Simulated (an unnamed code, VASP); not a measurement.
# Cross-check of Na3SeI between VASP and the unnamed code

Aim: how closely do two programs agree when they are given the same cell, functional and k mesh? The cell is invented: As first built, before any earlier steps moved the atoms or strained the cell (in the runner's words): Na for K, Se for O in the K3IO structure of space group Pm-3m. It may not be a known or stable phase. The two relaxations start from unlike cells of this crystal (the structure described is the unnamed code's start), so only their ends are compared.

Program: the unnamed code. Level of theory: plane waves, with VASP 6.6.1 beside it; LDA. Results are calculated unless marked as measured.

## 1. Starting point

The structure is cubic, space group Pm-3m (No. 221). Conventional cell: a = 4.992 Å, b = 4.992 Å, c = 4.992 Å, α = 90.00°, β = 90.00°, γ = 90.00°. Na has 2 Se at 2.50 Å and 8 Na at 3.53 Å and 4 I at 3.53 Å nearest. Nearest to I lie 12 Na at 3.53 Å. Se has 6 Na at 2.50 Å nearest. It derives from K3IO. As first built, before any earlier steps moved the atoms or strained the cell (in the runner's words): Na for K, Se for O in the K3IO structure of space group Pm-3m. Farther neighbours and most contacts between anions are not listed.

As a file:

```cif
data_structure
_symmetry_space_group_name_H-M 'Pm-3m'
_symmetry_Int_Tables_number 221
_cell_length_a 4.9922
_cell_length_b 4.9922
_cell_length_c 4.9922
_cell_angle_alpha 90.000
_cell_angle_beta 90.000
_cell_angle_gamma 90.000
_cell_volume 124.41
loop_
_atom_site_label
_atom_site_type_symbol
_atom_site_symmetry_multiplicity
_atom_site_Wyckoff_symbol
_atom_site_fract_x
_atom_site_fract_y
_atom_site_fract_z
_atom_site_occupancy
Na1 Na 3 d 0.50000 0.00000 0.00000 1
I1 I 1 b 0.50000 0.50000 0.50000 1
Se1 Se 1 a 0.00000 0.00000 0.00000 1
```

## 2. The unnamed code: relaxation of cell and atoms, LDA

The unnamed code runs on its default PAW (the set named soft_2) files.

The relaxed volume is the usual yardstick between codes: in a stiff, nearly cubic crystal its relative difference is about their pressure difference at one cell divided by the bulk modulus.

The input, input.yaml:

```yaml
crystal:
  lattice:
    - [4.9921676007, 0.0, 0.0]
    - [0.0, 4.9921676007, 0.0]
    - [0.0, 0.0, 4.9921676007]
  atoms:
    - { symbol: Na, position: [0.5, 0.0, 0.0] }
    - { symbol: Na, position: [0.0, 0.0, 0.5] }
    - { symbol: Na, position: [0.0, 0.5, 0.0] }
    - { symbol: I, position: [0.5, 0.5, 0.5] }
    - { symbol: Se, position: [0.0, 0.0, 0.0] }
kpoints:
  mp_grid: { grid: [4, 4, 4] }
scf:
  occupations: { method: gaussian, width: 0.03 }
hamiltonian:
  xc: lda
output:
  forces: true
  stress: true
relax:
  f_tol: 0.02
  max_steps: 60
  cell: {}
```

Launch:

```bash
dft run input.yaml --threads 2 --pin off --max-ram 4096MiB --backend cpu --events-out ev --progress --plain --runs-dir out
```

Numbers of over 12 decimals in the logs are rounded to 6 here.

The log of the run:

```text
Engine: dft, aarch64-unknown-linux-gnu
Pseudopotentials: kind: paw
Pseudopotential: Na, paw, valence charge 9, recommended cutoff 420 eV (normal), Na.paw
Pseudopotential: I, paw, valence charge 17, recommended cutoff 420 eV (normal), I.paw
Pseudopotential: Se, paw, valence charge 16, recommended cutoff 420 eV (normal), Se.paw
Functional definition: SPW92
  exchange = slater_x
  correlation = pw_c
Crystal: 5 atoms, lattice volume = 124.413 Å³
Basis set: ecut = 420 eV, 2469 PW (Γ)
Bands: 36, of which v1, the nominal top of the filled ones, is band 30 counted from 1 (29 counted from 0)
Symmetry: 48 space group operations
Space group: Pm-3m (ITA 221), of the structure as read, at distance tolerance 5.0e-5 Å
k-points: 10 of 64
Non-local potential: Na, projectors of the file, l = 0: 3, l = 1: 2, l = 2: 1
Non-local potential: I, projectors of the file, l = 0: 2, l = 1: 2, l = 2: 2, l = 3: 2
Non-local potential: Se, projectors of the file, l = 0: 2, l = 1: 2, l = 2: 3, l = 3: 1
PAW form: soft (Blöchl's): semilocal exchange-correlation on the pseudo side does not see the compensation charge
PAW frozen core: Na, regenerated for the run's functional, and the local potential with it (the file was generated under x = pbe(κ = 0.804, μ = 0.219515), c = pbe(β = 0.066725))
PAW frozen core: I, regenerated for the run's functional, and the local potential with it (the file was generated under x = pbe(κ = 0.804, μ = 0.219515), c = pbe(β = 0.066725))
PAW frozen core: Se, regenerated for the run's functional, and the local potential with it (the file was generated under x = pbe(κ = 0.804, μ = 0.219515), c = pbe(β = 0.066725))
PAW one-centre angular grid: Na, 110 points (default); XC on 64 Gauss nodes
PAW one-centre angular grid: I, 590 points (default); XC on 64 Gauss nodes
PAW one-centre angular grid: Se, 590 points (default); XC on 64 Gauss nodes
Initial density: superposition of atomic densities (neutral atoms: chi_scale 0, normalization atom), corrected by the library's trained network
Initial wavefunctions: pseudopotential atomic-orbital guess
Functional: x = slater, c = lda
SCF iter   1: F=—  HF=-17143.799356 eV  |F-HF|=—  |Δ(HF+E_count)|=         —  Δρ=6.97e-3  dr2=3.30e-2  ethr=1.77e-3  ⟨swp⟩=7.6  Hψ=1494  notcnv=0  defer=1
preconditioner: auto → Resta (q_TF=auto, 2.416 Å⁻¹)  ε∞=2.9  [insulator: Δε(μ)=2.608 eV  Ē_g=9.633 eV  σ=0.030 eV  W_gap=1.00  n_scr=26 (ndim 8)  ℏωp=13.3 eV  f_vac=0.084  D(μ)=0.00/eV (n_scr^D=0)  ε∞_Penn≈2.9]
SCF iter   2: F=—  HF=-17143.781032 eV  |F-HF|=—  |Δ(HF+E_count)|=   1.83e-2  Δρ=2.22e-3  dr2=4.72e-3  ethr=5.51e-5  ⟨swp⟩=2.8  Hψ=799  notcnv=0  defer=14
SCF iter   3: F=—  HF=-17143.779991 eV  |F-HF|=—  |Δ(HF+E_count)|=   1.04e-3  Δρ=8.15e-4  dr2=6.85e-4  ethr=7.87e-6  ⟨swp⟩=3.0  Hψ=672  notcnv=0  defer=14
SCF iter   4: F=—  HF=-17143.779974 eV  |F-HF|=—  |Δ(HF+E_count)|=   1.67e-5  Δρ=1.44e-4  dr2=4.30e-5  ethr=1.14e-6  ⟨swp⟩=2.0  Hψ=526  notcnv=0  defer=14
SCF iter   5: F=—  HF=-17143.779974 eV  |F-HF|=—  |Δ(HF+E_count)|=   4.47e-7  Δρ=4.52e-5  dr2=2.20e-6  ethr=7.16e-8  ⟨swp⟩=2.0  Hψ=616  notcnv=0  defer=14
SCF iter   6: F=—  HF=-17143.779975 eV  |F-HF|=—  |Δ(HF+E_count)|=   2.26e-7  Δρ=1.73e-5  dr2=3.35e-7  ethr=3.66e-9  ⟨swp⟩=2.0  Hψ=616  notcnv=0  defer=14
SCF iter   7: F=-17143.779975 eV  HF=-17143.779975 eV  |F-HF|=4.30e-9  |Δ(HF+E_count)|=   5.23e-8  Δρ=3.70e-6  dr2=1.47e-8  ethr=1.67e-10  ⟨swp⟩=4.0  Hψ=1211  notcnv=0
SCF 1 converged in 7 iterations: F = -17143.779975 eV  dr2 = 1.47e-8
  greatest PAW one-centre occupation: 1.000 electrons in one spin orbital (limit 2), on the Se atom at site 4 (counted from 0), in its partial waves of l = 2
relax step   1: F+E_penalty+E_count = -17143.77997466 eV  Δ(F+E_penalty+E_count) = +0.000e0 eV  max|allowed force component| = 1.590e-29 eV/Å  Δτ_max = 0.0000 Å  P = +6.091 GPa  Ω = 124.413 Å³  (7 SCF iters, dr2 threshold 1.00e-7 eV, accepted)
[...]
relax step   3: F+E_penalty+E_count = -17144.19898121 eV  Δ(F+E_penalty+E_count) = -7.681e-2 eV  max|allowed force component| = 4.623e-29 eV/Å  Δτ_max = 0.0000 Å  P = +0.492 GPa  Ω = 147.614 Å³  energy of the carried Pulay correction = -2.153e-3 eV  (7 SCF iters, dr2 threshold 5.00e-7 eV, accepted)
[...]
relax step   4: F+E_penalty+E_count = -17144.20355802 eV  Δ(F+E_penalty+E_count) = -4.577e-3 eV  max|allowed force component| = 8.967e-29 eV/Å  Δτ_max = 0.0000 Å  P = -0.063 GPa  Ω = 151.364 Å³  energy of the carried Pulay correction = -2.467e-3 eV  (6 SCF iters, dr2 threshold 5.00e-7 eV, accepted)
[...]
relax step   5: F+E_penalty+E_count = -17144.20368388 eV  Δ(F+E_penalty+E_count) = -1.259e-4 eV  max|allowed force component| = 1.047e-29 eV/Å  Δτ_max = 0.0000 Å  P = -0.002 GPa  Ω = 150.927 Å³  energy of the carried Pulay correction = -2.431e-3 eV  (6 SCF iters, dr2 threshold 1.00e-8 eV, accepted)
[...]
relax step   6: F+E_penalty+E_count = -17144.20743913 eV  Δ(F+E_penalty+E_count) = -3.755e-3 eV  max|allowed force component| = 2.029e-29 eV/Å  Δτ_max = 0.0000 Å  P = +0.041 GPa  Ω = 150.927 Å³  stress off target by 4.07e-2 GPa  SCF on the basis re-selected at this cell (its energy is not comparable with the rows above)  (6 SCF iters)
basis re-selected at this cell: Δ(F+E_penalty+E_count) = -3.755e-3 eV, ΔP = +0.043 GPa vs the last step (what re-selecting the basis moved, of the pressure what is left beyond the Pulay correction that the steps carried, after the strain that the cell walked since its last selection, with what the two solves' SCF thresholds leave and, on support functions, any second-order correction that the steps lacked; it is no m [...]
SCF converged after 6 iterations
Free energy (F): -17144.207439 eV
Harris-Foulkes:  -17144.207439 eV  (|F-HF|=7.28e-12)
Internal energy: -17144.207439 eV  (E = F + TS)
E sigma→0 (E₀):  -17144.207439 eV
Fermi energy:    3.630278 eV
--- Per-component energies (eV) ---
  E_band       = -1492.729922
  E_kinetic    = 673.910356
  E_local      = -9057.900402  (includes V_loc(G=0)·N_el)
  E_nonlocal   = -325.438733
  E_hartree    = 3960.431432
  E_xc         = -346.780469
  E_vxc        = -377.981481  (∫ρ·V_xc dr)
  E_paw        = -7220.442771  (= ΣΔE_a)
  E_vpaw       = -326.182250  (= ΣTr[D̂ρ^β])
  E_aug_tail   = -0.000565  (compensation charges beyond the density's cutoff)
  E_ewald      = -4831.407533
  E_core_change = 3.421247  (= ΣΔE_core)
  E_smearing   = -0.000000  (= −TS)
  E_closure    = 0.000000  (closes the sum)
  Σ components = -17144.207439   (vs F -17144.207439, Δ=0.00e0)
--- Forces (eV/Å), atoms counted from 1 ---
  atom   1  Na     0.00000000     0.00000000     0.00000000
  atom   2  Na     0.00000000     0.00000000     0.00000000
  atom   3  Na     0.00000000     0.00000000     0.00000000
  atom   4  I     -0.00000000     0.00000000    -0.00000000
  atom   5  Se     0.00000000     0.00000000    -0.00000000
  max |Σ_I F_I| component: 1.95e-29 eV/Å
--- Stress (GPa, compression-positive) ---
        0.040702       0.000000      -0.000000
        0.000000       0.040702      -0.000000
       -0.000000      -0.000000       0.040702
  P = ⅓ Tr σ = 0.0407 GPa (0.407 kbar)
--- Relaxed structure (5 steps of the walk, 5 accepted, 1 SCFs on fresh bases) ---
  F+E_penalty+E_count = -17144.20743913 eV   max|allowed force component| = 2.029e-29 eV/Å   (the final SCF, on the basis selected at the relaxed cell)
  cell:  # Å, volume = 150.9269 Å³
    - [5.324214, 0, 0]
    - [0, 5.324214, 0.0]
    - [0, 0.0, 5.324214]
  atoms:
    - { symbol: Na, position: [0.5, 0, 0] }
    - { symbol: Na, position: [0, 0, 0.5] }
    - { symbol: Na, position: [0, 0.5, 0] }
    - { symbol: I, position: [0.5, 0.5, 0.5] }
    - { symbol: Se, position: [0, 0, 0] }
```

Wall time 7.1 s (2 threads of Arm Neoverse V2, shared host); peak memory 0.41 GiB.

The column dr2 measures how far the density is from self-consistency, as an energy; F and HF (Harris–Foulkes) agree once it is small.

(Part 1 of 2 ends here.)

[Lines on the potential files, build, host, timing and source positions are cut from VASP's logs without a mark.]

[Logs are printed without paths, hosts, clocks, repeated set-up lines and the standing remarks that a program may print on its own settings, such as how far it seeks lower states.]

[Hosts, paths, dates, database ids (printed as entryN), source tags and the programs' standing remarks are cut or masked in the printed files.]

[VASP runs that did not converge can be left out without a line of their own.]
